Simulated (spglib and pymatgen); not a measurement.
TbFe₃(BO₃)₄ structure problem

This cell was written in a non-standard basis with a shifted origin.

```cif
data_B4Fe3O12Tb
_chemical_formula_sum 'B4 Fe3 O12 Tb1'
_space_group_name_H-M_alt 'P 1'
_space_group_IT_number 1
_cell_length_a 9.63794
_cell_length_b 7.66679
_cell_length_c 7.55563
_cell_angle_alpha 47.431
_cell_angle_beta 50.372
_cell_angle_gamma 90.000
loop_
_space_group_symop_operation_xyz
  'x, y, z'
loop_
_atom_site_label
_atom_site_type_symbol
_atom_site_fract_x
_atom_site_fract_y
_atom_site_fract_z
_atom_site_occupancy
B1 B 0.05100 0.52825 0.02993 1
B2 B 0.05100 0.63261 0.37339 1
B3 B 0.39446 0.42389 0.68647 1
B4 B 0.49882 0.52825 0.02993 1
Fe1 Fe 0.94874 0.02825 0.02993 1
Fe2 Fe 0.94874 0.92810 0.68015 1
Fe3 Fe 0.59897 0.12840 0.37970 1
O1 O 0.21158 0.24101 0.46079 1
O2 O 0.89646 0.63089 0.39658 1
O3 O 0.68156 0.71099 0.25582 1
O4 O 0.90745 0.52825 0.02993 1
O5 O 0.90745 0.34551 0.80404 1
O6 O 0.33689 0.83561 0.58950 1
O7 O 0.64244 0.52825 0.02993 1
O8 O 0.33689 0.89703 0.95615 1
O9 O 0.26311 0.15947 0.10371 1
O10 O 0.89646 0.22089 0.47036 1
O11 O 0.26311 0.42561 0.66328 1
O12 O 0.64244 0.81549 0.59907 1
Tb1 Tb 0.49882 0.02825 0.02993 1
```

**Question.** What is the symmetry of this crystal? Give space group, standard cell and sites.

**Answer.** Trigonal, point group 32, Pearson symbol hR20; the primitive cell holds 20 atoms. Sites, in one of the equivalent choices of origin:

Space group R32, hexagonal axes (No. 155); a = b = 9.6379 Å, c = 7.6668 Å, α = β = 90.00°, γ = 120.00°

```tsv
atom	site	symmetry	x	y	z
Tb	3a	32	0.0000	0.0000	0.0000
Fe	9d	.2	0.0000	0.4499	0.0000
B	9e	.2	0.4478	0.4478	0.5000
B	3b	32	0.0000	0.0000	0.5000
O	9e	.2	0.8564	0.8564	0.5000
O	18f	1	0.1865	0.2111	0.1804
O	9e	.2	0.5914	0.5914	0.5000
```

Coordinates from mp-19136 of the Materials Project (computed, not measured). Worked out with spglib and pymatgen to 0.01 Å.
